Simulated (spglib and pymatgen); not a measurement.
Simulated powder pattern, Cu Kα, λ = 1.54184 Å (kinematic, ideal powder, no thermal factors, no anomalous dispersion; the 14 strongest lines at most, above 1 %, up to 2θ = 90°):

| 2θ (°) | I/Imax (%) |
|---|---|
| 28.30 | 13 |
| 31.31 | 100 |
| 31.88 | 48 |
| 33.53 | 20 |
| 39.54 | 62 |
| 39.57 | 32 |
| 40.91 | 21 |
| 46.51 | 20 |
| 56.79 | 11 |
| 57.49 | 15 |
| 58.23 | 14 |
| 62.67 | 15 |
| 64.33 | 13 |
| 83.02 | 13 |

Question: Pick the candidate that matches the pattern.
(A) CaSi2, R-3m, hexagonal axes (No. 166), a = b = 3.8383 Å, c = 15.8355 Å, α = β = 90.00°, γ = 120.00°
(B) Ca2Si, Fm-3m (No. 225), a = b = c = 7.1705 Å, α = β = γ = 90.00°
(C) Ca2Si, Pnma (No. 62), a = 7.6055 Å, b = 4.8322 Å, c = 9.0219 Å, α = β = γ = 90.00°
(D) CaSi, Cmcm (No. 63), a = 4.5549 Å, b = 10.6913 Å, c = 3.9054 Å, α = β = γ = 90.00°

Answer: D, CaSi, Cmcm (No. 63), a = 4.5549 Å, b = 10.6913 Å, c = 3.9054 Å, α = β = γ = 90.00°

Other candidates: Ca2Si, DFT-relaxed, Materials Project mp-1009733; Ca2Si, DFT-relaxed, Materials Project mp-2517; CaSi2, DFT-relaxed, Materials Project mp-2700.

The structure is the DFT-relaxed one (GGA, GGA+U or r2SCAN) of Materials Project entry mp-1563. Worked out with spglib and pymatgen to 0.01 Å.
